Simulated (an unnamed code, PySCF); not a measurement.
Caution: the highest occupied level lies above zero, so the state may not be bound. This triplet is an excited state, 1.13 eV above the relaxed singlet at the level B3LYP/aug-cc-pVTZ // PBE0-D3(BJ)/def2-TZVPD (unnamed code).

Z-matrix (Å, degrees):
```
C
C 1 1.3613
H 2 1.0878 1 121.92
H 2 1.0907 3 115.56 1 -179.97
H 1 1.0953 2 115.44 3 179.95
Al 1 1.9338 5 114.32 2 -179.98
F 6 1.7092 1 119.11 5 179.98
```
Charge -1, spin multiplicity 3.

Question: Give the total energy and highest occupied spin orbital at the level PBE0-D3(BJ)/def2-TZVPD (PySCF).

Answer: 
```json
{
 "total_energy": "-420.0864 Ha",
 "highest_occupied_spin_orbital": "1.32 eV"
}
```
